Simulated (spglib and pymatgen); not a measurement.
# Cs2Hg3(GeS4)2 structure problem

```
Cs2Hg3(GeS4)2
1.0
    6.72539     0.00000     0.00000
   -2.32522     7.75602     0.00000
   -0.38774    -3.16730     8.89226
Cs Ge Hg S
2 2 3 8
Direct
  0.61039   0.45890   0.24246
  0.38961   0.54110   0.75754
  0.24063   0.84522   0.24219
  0.75937   0.15478   0.75781
  0.81707   0.07022   0.38750
  0.18293   0.92978   0.61250
  0.00000   0.00000   0.00000
  0.44330   0.13324   0.83420
  0.55670   0.86676   0.16580
  0.16662   0.66108   0.38016
  0.83338   0.33892   0.61984
  0.98438   0.28150   0.97755
  0.01562   0.71850   0.02245
  0.21654   0.12024   0.37140
  0.78346   0.87976   0.62860
```

Problem. Compute the reciprocal basis b1, b2, b3 (a_i·b_j = 2π δ_ij).

Solution. rows in 1/Å:
```
0.9342  0.2801  0.1405
0.0000  0.8101  0.2885
0.0000  0.0000  0.7066
```

Zone volume 0.5348 Å⁻³.

Problem. Reduce the Γ-centred 4×4×4 Monkhorst–Pack mesh by symmetry and time reversal: how many points are left?

Solution. 36 of 64.

Coordinates from mp-1213712 of the Materials Project (computed, not measured). By spglib and pymatgen, symprec 0.01 Å.
